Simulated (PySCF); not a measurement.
Isomers of C5H8. Isolated molecules, 0 K electronic values unless said otherwise. One relaxed conformer stands for each flexible species; it need not be the lowest. Strings in code marks are SMILES.

Quantity: electronic energy of isomers of C5H8 relative to `C=C/C=C/C` (C–C–C–C torsion 180°), in kJ/mol.

A: `CC1=CCC1`
B: `CCC1=CC1` (C–C–C–C torsion 0°)
C: `C[C@@H]1C=CC1`
D: `C=C1C[C@@H]1C`
E: `C=C1CCC1`

Q: Put the candidates in order of electronic energy of isomers of C5H8 relative to `C=C/C=C/C` (C–C–C–C torsion 180°), lowest first, for PBE-D3(BJ)/def2-TZVP // B3LYP-D3(BJ)/def2-TZVP (PySCF).

A: A (34.51 kJ/mol), E (39.21 kJ/mol), C (51.5 kJ/mol), D (75.1 kJ/mol), B (132.5 kJ/mol)
